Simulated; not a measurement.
Defect: interstitial H in Cs2ZrF6 (P-3m1), charge state +1. Computed with PBE, PAW (plane waves to 420 eV).

Settings: 72 host sites, the relaxed PBE lattice, the Γ point alone, smearing 0.01 eV, spin-restricted, no image-charge correction. No zero-point or tunnelling terms. Spin-orbit coupling is left out. The charge state is imposed; whether it is stable for some Fermi level was not computed. Sites that were not tried may lie lower.

Image 2 of the converged band (a concerted move, in which H travels most), 0.39 eV above the start, with the true forces in eV/Å:

```xyz
73
Lattice="13.032 0.000 0.000 -6.516 11.286 0.000 0.000 0.000 10.333" Properties=species:S:1:pos:R:3:forces:R:3 pbc="T T T"
Cs     3.412     1.981     1.631   -0.0040    0.0003   -0.0089
Cs     3.328     1.895     6.789    0.0188    0.0113    0.0164
Cs    -0.010     7.542     1.563   -0.0012   -0.0016   -0.0085
Cs     0.036     7.524     6.646   -0.0009   -0.0012    0.0072
Cs     9.684     1.874     1.687    0.0079    0.0174   -0.0384
Cs     9.483     1.991     6.534   -0.0352    0.0286    0.0576
Cs     6.641     7.351     1.581   -0.0002    0.0032   -0.0099
Cs     6.520     7.451     6.786    0.0019   -0.0200    0.0157
Cs     0.012     3.852     3.526   -0.0040    0.0200   -0.0157
Cs     0.230     4.002     8.731   -0.0556    0.0006    0.0403
Cs    -3.253     9.392     3.683    0.0160   -0.0124   -0.0265
Cs    -3.160     9.286     8.694   -0.0034    0.0018    0.0087
Cs     6.526     3.762     3.613    0.0038    0.0007   -0.0068
Cs     6.514     3.725     8.755    0.0092    0.0071    0.0157
Cs     3.256     9.363     3.582   -0.0226   -0.0034   -0.0095
Cs     3.167     9.356     8.729    0.0017    0.0107    0.0166
Zr     0.120    -0.017     0.259   -0.0271    0.0166   -0.0284
Zr    -0.133     0.024     5.429   -0.0225   -0.0227    0.0295
Zr    -3.125     5.500    -0.138   -0.0241    0.0278    0.0086
Zr    -3.247     5.671     5.102    0.0018    0.0013    0.0014
Zr     6.497    -0.022    -0.024    0.0012    0.0025    0.0037
Zr     6.455    -0.036     5.125   -0.0017   -0.0012   -0.0019
Zr     3.370     5.686     0.044   -0.0006   -0.0018   -0.0013
Zr     3.303     5.637     5.143   -0.0065   -0.0024    0.0018
F      4.967     0.794     4.018   -0.0040   -0.0027   -0.0020
F      5.011     0.818     9.200   -0.0016    0.0012    0.0025
F      1.836     6.490     4.025   -0.0010    0.0008    0.0013
F      1.922     6.533     9.231   -0.0041    0.0031    0.0002
F     11.465     0.917     4.319    0.0036    0.0294    0.0530
F     11.494     0.951     9.174    0.1466    0.0480   -0.0819
F      8.314     6.510     3.969   -0.0002    0.0074    0.0006
F      8.439     6.221     8.995   -0.0238    0.0464    0.0212
F     -1.663     4.827     1.097   -0.0069    0.0044   -0.0043
F     -1.767     4.834     6.197    0.0017   -0.0026   -0.0050
F     -4.975    10.543     1.397   -0.0300    0.0080   -0.0035
F     -5.125    10.520     6.488   -0.0172    0.0112    0.0161
F      4.832     4.820     1.166   -0.0040    0.0010   -0.0029
F      4.756     4.791     6.284   -0.0008   -0.0012    0.0026
F      1.454    10.425     1.094   -0.0010   -0.0011    0.0028
F      1.418    10.433     6.245   -0.0002    0.0009   -0.0010
F      3.347     3.961     3.999   -0.0017   -0.0015    0.0012
F      3.379     3.995     9.241   -0.0037   -0.0027   -0.0005
F     -0.035     9.562     4.007   -0.0001    0.0002   -0.0018
F     -0.011     9.576     9.174   -0.0012   -0.0001    0.0021
F      9.770     3.977     3.978   -0.0011    0.0013    0.0007
F     10.130     3.769     9.154   -0.0932    0.0767   -0.0073
F      6.533     9.790     4.145   -0.0038    0.0205    0.0129
F      6.614     9.660     9.398    0.0016   -0.0023   -0.0017
F     -0.134     1.718     1.222    0.0206   -0.0002    0.0334
F     -0.540     1.476     6.986   -0.1200   -0.0940    0.1996
F     -3.283     7.229     0.925   -0.0067    0.0377    0.0203
F     -3.281     7.366     6.224    0.0007    0.0024   -0.0020
F      6.481     1.667     1.111   -0.0004    0.0003   -0.0014
F      6.425     1.666     6.246   -0.0049    0.0015    0.0009
F      3.374     7.370     1.167   -0.0003    0.0009   -0.0006
F      3.264     7.308     6.293   -0.0023   -0.0002    0.0023
F      1.244     1.192     4.526   -0.0431    0.0548    0.0928
F      1.325     0.956     9.334    0.0230    0.0012    0.0000
F     -1.803     6.548     3.978    0.0002    0.0024   -0.0008
F     -1.675     6.416     9.097   -0.0103    0.0258    0.0143
F      7.909     0.857     4.019   -0.0008   -0.0005   -0.0006
F      7.948     0.842     9.178   -0.0023   -0.0021    0.0020
F      4.782     6.513     4.059   -0.0019    0.0039    0.0032
F      4.855     6.521     9.267   -0.0037    0.0004   -0.0005
F      1.893     4.816     1.128   -0.0047   -0.0005    0.0008
F      1.829     4.748     6.234   -0.0017   -0.0061    0.0029
F     -1.482    10.405     1.094   -0.0040    0.0007    0.0034
F     -1.515    10.390     6.252   -0.0003    0.0010   -0.0041
F      8.430     4.608     0.942   -0.0172    0.0329    0.0263
F      8.307     4.800     6.198   -0.0060    0.0080    0.0014
F      4.967    10.558     1.096   -0.0178    0.0204   -0.0058
F      4.966    10.264     6.415   -0.0097   -0.0295    0.0032
H     -1.176     1.276    -2.035    0.4074   -0.3904   -0.4636
```
